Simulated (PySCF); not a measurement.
Gas-phase reaction: 4 InH3 + 2 InCl2 + Cl2 → 6 InH2Cl

Method: PySCF energies plus ideal-gas RRHO corrections (1 bar). † marks an energy on the PBE0/def2-TZVP geometry and frequencies; other levels use their own. MP2 freezes the core. Open shells (unrestricted): InCl2 (multiplicity 2); the rest are closed-shell singlets. In: scalar-relativistic def2 core potential, no spin-orbit coupling. InH3, InCl2, InH2Cl: computed as isolated molecules; such fragments, hydroxides, amides, oligomers or adducts are transient or little studied in the gas. MP2 isn't extrapolated to the basis-set limit.

MP2/def2-SVP† gives ΔH°(298 K) = -601 kJ.

What do LDA/def2-TZVP†, PBE/def2-TZVP†, PBE0/def2-TZVP give?

LDA/def2-TZVP†: -575 kJ; PBE/def2-TZVP†: -532 kJ; PBE0/def2-TZVP: -561 kJ. For scale, ΔH°(298 K) is -601 kJ at this level, -581 kJ at ωB97M-V/def2-TZVP†, and runs from -610 to -459 kJ over the 18 levels computed.
